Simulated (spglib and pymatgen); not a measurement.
Space group Pm-3m (No. 221); a = 3.7836 Å, b = 3.7836 Å, c = 3.7836 Å, α = 90.00°, β = 90.00°, γ = 90.00°

| atom | site | symmetry | x | y | z |
|---|---|---|---|---|---|
| Mg | 1a | m-3m | 0.0000 | 0.0000 | 0.0000 |
| Ni | 3c | 4/mm.m | 0.0000 | 0.5000 | 0.5000 |
| C | 1b | m-3m | 0.5000 | 0.5000 | 0.5000 |

**Question.** List the strongest reflections for Cu Kα radiation (λ = 1.54184 Å).

**Answer.** Simulated powder pattern, Cu Kα, λ = 1.54184 Å (kinematic, ideal powder, no thermal factors, no anomalous dispersion; the 30 strongest lines at most, above 1 %, up to 2θ = 90°):

```json
[
 {"2θ (°)": "23.51", "d (Å)": "3.784", "I/Imax (%)": "20", "hkl": "(100)"},
 {"2θ (°)": "33.49", "d (Å)": "2.675", "I/Imax (%)": "5.0", "hkl": "(110)"},
 {"2θ (°)": "41.33", "d (Å)": "2.184", "I/Imax (%)": "100", "hkl": "(111)"},
 {"2θ (°)": "48.10", "d (Å)": "1.892", "I/Imax (%)": "56", "hkl": "(200)"},
 {"2θ (°)": "54.21", "d (Å)": "1.692", "I/Imax (%)": "6.6", "hkl": "(210)"},
 {"2θ (°)": "59.88", "d (Å)": "1.545", "I/Imax (%)": "2.0", "hkl": "(211)"},
 {"2θ (°)": "70.38", "d (Å)": "1.338", "I/Imax (%)": "32", "hkl": "(220)"},
 {"2θ (°)": "75.36", "d (Å)": "1.261", "I/Imax (%)": "2.8", "hkl": "(221)+(300)"},
 {"2θ (°)": "85.03", "d (Å)": "1.141", "I/Imax (%)": "32", "hkl": "(311)"},
 {"2θ (°)": "89.79", "d (Å)": "1.092", "I/Imax (%)": "11", "hkl": "(222)"}
]
```

The structure is the DFT-relaxed one (GGA, GGA+U or r2SCAN) of Materials Project entry mp-10700. Analysis: spglib and pymatgen, 0.01 Å.
